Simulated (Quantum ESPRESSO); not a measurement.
# 1T-SnTe2, 1 layer, stepped through biaxial strain, part 2 of 6

What law, if any, do the results for 1T-SnTe2, 1 layer follow against biaxial strain?

Quantum ESPRESSO 7.5; plane-wave DFT, PBE, GBRV ultrasoft pseudopotentials.

So far. Step 2 (Relaxing cell and ions of the reference):  The last row is no step: it is a fresh SCF in the final cell with a new plane-wave basis, -59 meV from the row before.

### 3. Relaxing the ions, -4 %

Contents of m0.relax.in:

```
&control
  prefix = 'm0.relax'
  outdir = './out'
  pseudo_dir = './pseudo'
  nstep = 40
  forc_conv_thr = 0.0003
  calculation = 'relax'
  tstress = .true.
/
&system
  ibrav = 0
  nat = 3
  ntyp = 2
  ecutwfc = 50
  ecutrho = 250
  occupations = 'smearing'
  smearing = 'fd'
  degauss = 0.002
/
&electrons
  conv_thr = 1e-09
  mixing_beta = 0.4
  electron_maxstep = 120
  mixing_mode = 'plain'
/
&ions
/
ATOMIC_SPECIES
  Te  127.6000  te_pbe_v1.uspp.F.UPF
  Sn  118.7100  sn_pbe_v1.4.uspp.F.UPF
CELL_PARAMETERS angstrom
  3.94368990816000 0.00000000000000 0.00000000000000
  -1.97184495456000 3.41533564512000 0.00000000000000
  0.00000000000000 0.00000000000000 18.00234610300000
ATOMIC_POSITIONS crystal
  Te  0.666666666700 0.333333333300 0.400489318000
  Sn  0.000000000000 0.000000000000 0.500000000000
  Te  0.333333333300 0.666666666700 0.599510682000
K_POINTS automatic
  12 12 1 0 0 0
```

Started as:

```
$ OMP_NUM_THREADS=1 mpirun -n 4 pw.x -nk 4 -in m0.relax.in > m0.relax.out
```

The log of the run:

```text
[banner, memory and clock lines left out]
Program PWSCF v.7.5 starts
[citation notice left out]

[...]
Message from routine setup:
[...]
bravais-lattice index     =            0
     lattice parameter (alat)  =       7.4525  a.u.
     unit-cell volume          =    1636.2960 (a.u.)^3
     number of atoms/cell      =            3
     number of atomic types    =            2
     number of electrons       =        26.00
     number of Kohn-Sham states=           17
     kinetic-energy cutoff     =      50.0000  Ry
     charge density cutoff     =     250.0000  Ry
     scf convergence threshold =      1.0E-09
     mixing beta               =       0.4000
     number of iterations used =            8  plain     mixing
     energy convergence thresh.=      1.0E-04
     force convergence thresh. =      3.0E-04
     Exchange-correlation=  SLA  PW   PBX  PBC
                           (   1   4   3   4   0   0   0)
     nstep                     =           40

[...]
PseudoPot. # 1 for Te read from file:
     ./pseudo/te_pbe_v1.uspp.F.UPF
     Pseudo is Ultrasoft + core correction, Zval =  6.0
     Generated by new atomic code, or converted to UPF format
     Using radial grid of  891 points,  5 beta functions with:
                l(1) =   0
                l(2) =   0
                l(3) =   1
                l(4) =   1
                l(5) =   2
     Q(r) pseudized with  6 coefficients,  rinner =    1.800   1.800   1.800
                                                       1.800   1.800

     PseudoPot. # 2 for Sn read from file:
     ./pseudo/sn_pbe_v1.4.uspp.F.UPF
     Pseudo is Ultrasoft + core correction, Zval = 14.0
     Generated by new atomic code, or converted to UPF format
     Using radial grid of  891 points,  6 beta functions with:
                l(1) =   0
                l(2) =   0
                l(3) =   1
                l(4) =   1
                l(5) =   2
                l(6) =   2
     Q(r) pseudized with  8 coefficients,  rinner =    1.350   1.350   1.350
                                                       1.350   1.350

     atomic species   valence    mass     pseudopotential
     Te                6.00   127.60000     Te( 1.00)
     Sn               14.00   118.71000     Sn( 1.00)

     12 Sym. Ops., with inversion, found

[...]
number of k points=    19  Fermi-Dirac smearing, width (Ry)=  0.0020
[...]
Dense  grid:   109317 G-vectors     FFT dimensions: (  40,  40, 180)

     Smooth grid:    78153 G-vectors     FFT dimensions: (  36,  36, 160)

     Initial potential from superposition of free atoms

     starting charge      24.9995, renormalised to      26.0000

     negative rho (up, down):  1.832E-04 0.000E+00
     Starting wfcs are   17 randomized atomic wfcs

     per-process dynamical memory:    80.5 Mb

     Self-consistent Calculation

     iteration #  1     ecut=    50.00 Ry     beta= 0.40
     Davidson diagonalization with overlap
     ethr =  1.00E-02,  avg # of iterations =  3.0

     negative rho (up, down):  1.029E-04 0.000E+00

     total energy              =    -212.19224568 Ry
     estimated scf accuracy    <       0.40159037 Ry

     iteration #  2     ecut=    50.00 Ry     beta= 0.40
[...]
negative rho (up, down):  1.384E-04 0.000E+00

[...]
total energy              =    -212.23361430 Ry
     estimated scf accuracy    <       0.05276288 Ry

     iteration #  3     ecut=    50.00 Ry     beta= 0.40
[...]
negative rho (up, down):  1.560E-04 0.000E+00

[...]
total energy              =    -212.24802206 Ry
     estimated scf accuracy    <       0.01058571 Ry

     iteration #  4     ecut=    50.00 Ry     beta= 0.40
[...]
negative rho (up, down):  1.860E-04 0.000E+00

[...]
total energy              =    -212.24878348 Ry
     estimated scf accuracy    <       0.00203592 Ry

     iteration #  5     ecut=    50.00 Ry     beta= 0.40
[...]
negative rho (up, down):  1.944E-04 0.000E+00

[...]
total energy              =    -212.24884784 Ry
     estimated scf accuracy    <       0.00114776 Ry

     iteration #  6     ecut=    50.00 Ry     beta= 0.40
[...]
negative rho (up, down):  1.968E-04 0.000E+00

[...]
total energy              =    -212.24921172 Ry
     estimated scf accuracy    <       0.00019397 Ry

     iteration #  7     ecut=    50.00 Ry     beta= 0.40
[...]
negative rho (up, down):  1.995E-04 0.000E+00

[...]
total energy              =    -212.24924065 Ry
     estimated scf accuracy    <       0.00000416 Ry

     iteration #  8     ecut=    50.00 Ry     beta= 0.40
[...]
negative rho (up, down):  2.006E-04 0.000E+00

[...]
total energy              =    -212.24924412 Ry
     estimated scf accuracy    <       0.00000078 Ry

     iteration #  9     ecut=    50.00 Ry     beta= 0.40
[...]
negative rho (up, down):  2.012E-04 0.000E+00

[...]
total energy              =    -212.24924416 Ry
     estimated scf accuracy    <       0.00000015 Ry

     iteration # 10     ecut=    50.00 Ry     beta= 0.40
[...]
negative rho (up, down):  2.016E-04 0.000E+00

[...]
total energy              =    -212.24924421 Ry
     estimated scf accuracy    <       0.00000007 Ry

     iteration # 11     ecut=    50.00 Ry     beta= 0.40
[...]
negative rho (up, down):  2.021E-04 0.000E+00

[...]
End of self-consistent calculation

          k = 0.0000 0.0000 0.0000 (  9815 PWs)   bands (ev):

   -21.8573 -21.8573 -21.8166 -21.8143 -21.8143 -13.0192 -11.5825  -6.3868
    -2.2592  -0.5737  -0.5737  -0.0734  -0.0734   1.0693   2.7957   3.2944
     3.2944

          k = 0.0000 0.0962 0.0000 (  9803 PWs)   bands (ev):

   -21.8587 -21.8552 -21.8160 -21.8150 -21.8142 -12.9432 -11.5227  -6.3723
    -2.2129  -1.3695  -0.8445  -0.5682  -0.0321   1.4664   2.9592   3.4531
     3.4682

[...]
the Fermi energy is    -0.1160 ev

!    total energy              =    -212.24924423 Ry
     estimated scf accuracy    <          1.1E-10 Ry
     smearing contrib. (-TS)   =      -0.00031721 Ry
     internal energy E=F+TS    =    -212.24892702 Ry

     The total energy is F=E-TS. E is the sum of the following terms:
     one-electron contribution =    -615.11125465 Ry
     hartree contribution      =     315.10515779 Ry
     xc contribution           =     -71.96956834 Ry
     ewald contribution        =     159.72673818 Ry

     convergence has been achieved in  11 iterations

     negative rho (up, down):  2.021E-04 0.000E+00

     Forces acting on atoms (cartesian axes, Ry/au):

     atom    1 type  1   force =    -0.00000000   -0.00000000   -0.01809440
     atom    2 type  2   force =     0.00000000    0.00000000    0.00000000
     atom    3 type  1   force =     0.00000000    0.00000000    0.01809440

     Total force =     0.025589     Total SCF correction =     0.000009

     Computing stress (Cartesian axis) and pressure

     negative rho (up, down):  2.021E-04 0.000E+00
          total   stress  (Ry/bohr**3)                   (kbar)     P=       15.58
   0.00013028   0.00000000   0.00000000           19.16        0.00        0.00
   0.00000000   0.00013028   0.00000000            0.00       19.16        0.00
   0.00000000   0.00000000   0.00005721            0.00        0.00        8.42

     BFGS Geometry Optimization
     Energy error            =      6.5E-04 Ry
     Gradient error          =      1.8E-02 Ry/Bohr

     number of scf cycles    =   1
     number of bfgs steps    =   0

     energy             new  =    -212.2492442293 Ry

     new trust radius        =       0.0180943980 bohr
     new conv_thr            =       0.0000000010 Ry

ATOMIC_POSITIONS (crystal)
Te               0.6666666667        0.3333333333        0.3999574349
Sn               0.0000000000        0.0000000000        0.5000000000
Te               0.3333333333        0.6666666667        0.6000425651

[...]
NEW-OLD atomic charge density approx. for the potential

     negative rho (up, down):  2.035E-04 0.000E+00

     per-process dynamical memory:    87.6 Mb

[...]
!    total energy              =    -212.24984483 Ry
[...]
Total force =     0.021376     Total SCF correction =     0.000005
[...]
number of bfgs steps    =   1
[...]
energy             new  =    -212.2498448345 Ry
[...]
WARNING: bfgs curvature condition failed, Theta= 0.958
     new trust radius        =       0.0199038379 bohr
[...]
!    total energy              =    -212.25038254 Ry
[...]
Total force =     0.016836     Total SCF correction =     0.000004
[...]
number of bfgs steps    =   2
[...]
energy             new  =    -212.2503825391 Ry
[...]
new trust radius        =       0.0298557568 bohr
[...]
!    total energy              =    -212.25095064 Ry
[...]
Total force =     0.010062     Total SCF correction =     0.000002
[...]
number of bfgs steps    =   3
[...]
energy             new  =    -212.2509506422 Ry
[...]
new trust radius        =       0.0443489979 bohr
[...]
!    total energy              =    -212.25126417 Ry
[...]
Total force =     0.000062     Total SCF correction =     0.000005
[...]
number of bfgs steps    =   4
[...]
energy             new  =    -212.2512641671 Ry
[...]
new trust radius        =       0.0002707091 bohr
[...]
Self-consistent Calculation

     iteration #  1     ecut=    50.00 Ry     beta= 0.40
     Davidson diagonalization with overlap
     ethr =  1.00E-06,  avg # of iterations =  2.0

     Threshold (ethr) on eigenvalues was too large:
     Diagonalizing with lowered threshold

     Davidson diagonalization with overlap
     ethr =  3.25E-11,  avg # of iterations =  4.9

     negative rho (up, down):  1.954E-04 0.000E+00

     total energy              =    -212.25126418 Ry
     estimated scf accuracy    <          1.3E-09 Ry

[...]
iteration #  4     ecut=    50.00 Ry     beta= 0.40
[...]
negative rho (up, down):  1.954E-04 0.000E+00

[...]
End of self-consistent calculation

          k = 0.0000 0.0000 0.0000 (  9815 PWs)   bands (ev):

   -21.7936 -21.7936 -21.7555 -21.7530 -21.7530 -12.8051 -11.5246  -6.4871
    -2.3588  -0.4059  -0.4059   0.0455   0.0455   0.9900   2.9275   3.3562
     3.3562

          k = 0.0000 0.0962 0.0000 (  9803 PWs)   bands (ev):

   -21.7947 -21.7914 -21.7547 -21.7539 -21.7530 -12.7306 -11.4655  -6.4676
    -2.3108  -1.1942  -0.6609  -0.4575   0.0676   1.3732   3.0154   3.5162
     3.5314

[...]
the Fermi energy is    -0.1271 ev

!    total energy              =    -212.25126418 Ry
     estimated scf accuracy    <          6.8E-12 Ry
     smearing contrib. (-TS)   =      -0.00027689 Ry
     internal energy E=F+TS    =    -212.25098729 Ry

     The total energy is F=E-TS. E is the sum of the following terms:
     one-electron contribution =    -605.87144598 Ry
     hartree contribution      =     310.52360261 Ry
     xc contribution           =     -71.91411586 Ry
     ewald contribution        =     155.01097194 Ry

     convergence has been achieved in   4 iterations

     negative rho (up, down):  1.954E-04 0.000E+00

     Forces acting on atoms (cartesian axes, Ry/au):

     atom    1 type  1   force =     0.00000000    0.00000000    0.00000069
     atom    2 type  2   force =     0.00000000    0.00000000    0.00000000
     atom    3 type  1   force =     0.00000000    0.00000000   -0.00000069

     Total force =     0.000001     Total SCF correction =     0.000001
     SCF correction compared to forces is large: reduce conv_thr to get better values

     Computing stress (Cartesian axis) and pressure

     negative rho (up, down):  1.954E-04 0.000E+00
          total   stress  (Ry/bohr**3)                   (kbar)     P=        8.69
   0.00009750   0.00000000   0.00000000           14.34        0.00        0.00
   0.00000000   0.00009750   0.00000000            0.00       14.34        0.00
   0.00000000   0.00000000  -0.00001774            0.00        0.00       -2.61

     Energy error            =      1.3E-08 Ry
     Gradient error          =      6.9E-07 Ry/Bohr

     bfgs converged in   6 scf cycles and   5 bfgs steps
     (criteria: energy <  1.0E-04 Ry, force <  3.0E-04 Ry/Bohr)

     End of BFGS Geometry Optimization

     Final energy             =    -212.2512641806 Ry

     File ./out/m0.relax.bfgs deleted, as requested
Begin final coordinates

ATOMIC_POSITIONS (crystal)
Te               0.6666666667        0.3333333333        0.3971990795
Sn              -0.0000000000       -0.0000000000        0.5000000000
Te               0.3333333333        0.6666666667        0.6028009205
End final coordinates

[...]
```

Run time: 1.7 min. Hardware: 4 MPI ranks of Arm Neoverse V1, shared host; peak memory 0.71 GiB; 6.8 min of CPU time.

Step by step:

| step | energy less that of the first step (eV) | largest force (eV/Å) |
| --- | --- | --- |
| 1 | 0.0000 | 0.4652 |
| 2 | -0.0082 | 0.3886 |
| 3 | -0.0155 | 0.3061 |
| 4 | -0.0232 | 0.1829 |
| 5 | -0.0275 | 0.0011 |
| 6 | -0.0275 | 0.0000 |

The atoms that moved most (Å):

| atom | dx | dy | dz | length |
| --- | --- | --- | --- | --- |
| Te1 | 0.000 | 0.000 | -0.059 | 0.059 |
| Te3 | 0.000 | 0.000 | 0.059 | 0.059 |

The relaxed structure:

```xyz
3
Lattice="3.9437 0.0000 0.0000 -1.9718 3.4153 0.0000 0.0000 0.0000 18.0023" Properties=species:S:1:pos:R:3
Te    1.9718    1.1384    7.1505
Sn    0.0000    0.0000    9.0012
Te    0.0000    2.2769   10.8518
```

The relaxation lowers the energy by 9 meV an atom.

This step gave:

* free energy: -2887.8256 eV
* energy at zero smearing: -2887.8237 eV
* Fermi energy: -0.1271 eV

### 4. Ground state, -4 %

The self-consistent run of this member.

Contents of m0.scf.in:

```
&control
  prefix = 'm0.scf'
  outdir = './out'
  pseudo_dir = './pseudo'
  calculation = 'scf'
  tprnfor = .true.
/
&system
  ibrav = 0
  nat = 3
  ntyp = 2
  ecutwfc = 40
  ecutrho = 200
  occupations = 'smearing'
  smearing = 'fd'
  degauss = 0.002
  nbnd = 17
/
&electrons
  conv_thr = 1e-09
  mixing_beta = 0.4
  electron_maxstep = 120
  mixing_mode = 'plain'
/
ATOMIC_SPECIES
  Te  127.6000  te_pbe_v1.uspp.F.UPF
  Sn  118.7100  sn_pbe_v1.4.uspp.F.UPF
CELL_PARAMETERS angstrom
  3.94368990816000 0.00000000000000 0.00000000000000
  -1.97184495456000 3.41533564512000 0.00000000000000
  0.00000000000000 0.00000000000000 18.00234610300000
ATOMIC_POSITIONS crystal
  Te  0.666666666700 0.333333333300 0.397199079500
  Sn  0.000000000000 0.000000000000 0.500000000000
  Te  0.333333333300 0.666666666700 0.602800920500
K_POINTS automatic
  12 12 1 0 0 0
```

Started as:

```
$ OMP_NUM_THREADS=1 mpirun -n 4 pw.x -nk 4 -in m0.scf.in > m0.scf.out
```

The log of the run:

```text
[banner, memory and clock lines left out]
Program PWSCF v.7.5 starts
[citation notice left out]

[...]
Message from routine setup:
[...]
bravais-lattice index     =            0
     lattice parameter (alat)  =       7.4525  a.u.
     unit-cell volume          =    1636.2960 (a.u.)^3
     number of atoms/cell      =            3
     number of atomic types    =            2
     number of electrons       =        26.00
     number of Kohn-Sham states=           17
     kinetic-energy cutoff     =      40.0000  Ry
     charge density cutoff     =     200.0000  Ry
     scf convergence threshold =      1.0E-09
     mixing beta               =       0.4000
     number of iterations used =            8  plain     mixing
     Exchange-correlation=  SLA  PW   PBX  PBC
                           (   1   4   3   4   0   0   0)

[...]
PseudoPot. # 1 for Te read from file:
     ./pseudo/te_pbe_v1.uspp.F.UPF
     Pseudo is Ultrasoft + core correction, Zval =  6.0
     Generated by new atomic code, or converted to UPF format
     Using radial grid of  891 points,  5 beta functions with:
                l(1) =   0
                l(2) =   0
                l(3) =   1
                l(4) =   1
                l(5) =   2
     Q(r) pseudized with  6 coefficients,  rinner =    1.800   1.800   1.800
                                                       1.800   1.800

     PseudoPot. # 2 for Sn read from file:
     ./pseudo/sn_pbe_v1.4.uspp.F.UPF
     Pseudo is Ultrasoft + core correction, Zval = 14.0
     Generated by new atomic code, or converted to UPF format
     Using radial grid of  891 points,  6 beta functions with:
                l(1) =   0
                l(2) =   0
                l(3) =   1
                l(4) =   1
                l(5) =   2
                l(6) =   2
     Q(r) pseudized with  8 coefficients,  rinner =    1.350   1.350   1.350
                                                       1.350   1.350

     atomic species   valence    mass     pseudopotential
     Te                6.00   127.60000     Te( 1.00)
     Sn               14.00   118.71000     Sn( 1.00)

     12 Sym. Ops., with inversion, found

[...]
number of k points=    19  Fermi-Dirac smearing, width (Ry)=  0.0020
[...]
Dense  grid:    78153 G-vectors     FFT dimensions: (  36,  36, 160)

     Smooth grid:    55655 G-vectors     FFT dimensions: (  30,  30, 144)

     Initial potential from superposition of free atoms

     starting charge      24.9995, renormalised to      26.0000

     negative rho (up, down):  1.312E-04 0.000E+00
     Starting wfcs are   17 randomized atomic wfcs

     per-process dynamical memory:    59.3 Mb

     Self-consistent Calculation

     iteration #  1     ecut=    40.00 Ry     beta= 0.40
     Davidson diagonalization with overlap
     ethr =  1.00E-02,  avg # of iterations =  2.8

     negative rho (up, down):  1.916E-05 0.000E+00

     total energy              =    -212.19230548 Ry
     estimated scf accuracy    <       0.39760984 Ry

     iteration #  2     ecut=    40.00 Ry     beta= 0.40
[...]
negative rho (up, down):  1.561E-05 0.000E+00

[...]
total energy              =    -212.22942834 Ry
     estimated scf accuracy    <       0.04971609 Ry

     iteration #  3     ecut=    40.00 Ry     beta= 0.40
[...]
negative rho (up, down):  1.257E-05 0.000E+00

[...]
total energy              =    -212.24351456 Ry
     estimated scf accuracy    <       0.01256638 Ry

     iteration #  4     ecut=    40.00 Ry     beta= 0.40
[...]
negative rho (up, down):  3.159E-05 0.000E+00

[...]
total energy              =    -212.24444742 Ry
     estimated scf accuracy    <       0.00214106 Ry

     iteration #  5     ecut=    40.00 Ry     beta= 0.40
[...]
negative rho (up, down):  3.597E-05 0.000E+00

[...]
total energy              =    -212.24448345 Ry
     estimated scf accuracy    <       0.00141430 Ry

     iteration #  6     ecut=    40.00 Ry     beta= 0.40
[...]
negative rho (up, down):  3.657E-05 0.000E+00

[...]
total energy              =    -212.24490114 Ry
     estimated scf accuracy    <       0.00016844 Ry

[...]
iteration #  9     ecut=    40.00 Ry     beta= 0.40
[...]
negative rho (up, down):  3.960E-05 0.000E+00

[...]
total energy              =    -212.24493876 Ry
     estimated scf accuracy    <       0.00000002 Ry

     iteration # 10     ecut=    40.00 Ry     beta= 0.40
[...]
negative rho (up, down):  3.992E-05 0.000E+00

[...]
total energy              =    -212.24493877 Ry
     estimated scf accuracy    <       0.00000002 Ry

     iteration # 11     ecut=    40.00 Ry     beta= 0.40
[...]
negative rho (up, down):  4.013E-05 0.000E+00

[...]
total energy              =    -212.24493879 Ry
     estimated scf accuracy    <          2.2E-09 Ry

     iteration # 12     ecut=    40.00 Ry     beta= 0.40
[...]
negative rho (up, down):  4.045E-05 0.000E+00

[...]
End of self-consistent calculation

          k = 0.0000 0.0000 0.0000 (  7011 PWs)   bands (ev):

   -21.7800 -21.7800 -21.7421 -21.7400 -21.7400 -12.8053 -11.5246  -6.4874
    -2.3590  -0.4061  -0.4061   0.0458   0.0458   0.9898   2.9272   3.3556
     3.3556

          k = 0.0000 0.0962 0.0000 (  7021 PWs)   bands (ev):

   -21.7812 -21.7780 -21.7415 -21.7407 -21.7400 -12.7307 -11.4656  -6.4679
    -2.3110  -1.1944  -0.6611  -0.4573   0.0678   1.3730   3.0151   3.5156
     3.5313

[...]
the Fermi energy is    -0.1271 ev

!    total energy              =    -212.24493878 Ry
     estimated scf accuracy    <          2.6E-11 Ry
     smearing contrib. (-TS)   =      -0.00027693 Ry
     internal energy E=F+TS    =    -212.24466185 Ry

     The total energy is F=E-TS. E is the sum of the following terms:
     one-electron contribution =    -605.86735865 Ry
     hartree contribution      =     310.52708814 Ry
     xc contribution           =     -71.91536331 Ry
     ewald contribution        =     155.01097196 Ry

     convergence has been achieved in  12 iterations

     negative rho (up, down):  4.045E-05 0.000E+00

     Forces acting on atoms (cartesian axes, Ry/au):

     atom    1 type  1   force =    -0.00000000   -0.00000000   -0.00002332
     atom    2 type  2   force =     0.00000000    0.00000000    0.00000000
     atom    3 type  1   force =     0.00000000    0.00000000    0.00002332

     Total force =     0.000033     Total SCF correction =     0.000010
     SCF correction compared to forces is large: reduce conv_thr to get better values

[...]
```

The job ended after 16 s (4 MPI ranks; peak memory 0.49 GiB; 64 s of CPU time).

Read from the output:

| Quantity | Value |
| --- | --- |
| free energy | -2887.7395 eV |
| energy at zero smearing | -2887.7376 eV |
| valence top, on the run's zero | 0.06776 eV |
| conduction bottom, on the run's zero | -0.4600 eV |

By band count these two levels touch or overlap: there is no gap, and they are no band edges.

[end of part 2 of 6]

[Logs are printed without paths, hosts, clocks, repeated set-up lines and the standing remarks that a program may print on its own settings, such as how far it seeks lower states.]

[Hosts, paths, dates, database ids (printed as entryN), source tags and the programs' standing remarks are cut or masked in the printed files.]

[Maps of the electrostatic potential energy from the unnamed code leave out the sawtooth potential of an applied field or a dipole correction, so their vacuum need not be flat; planar profiles and work functions include it.]
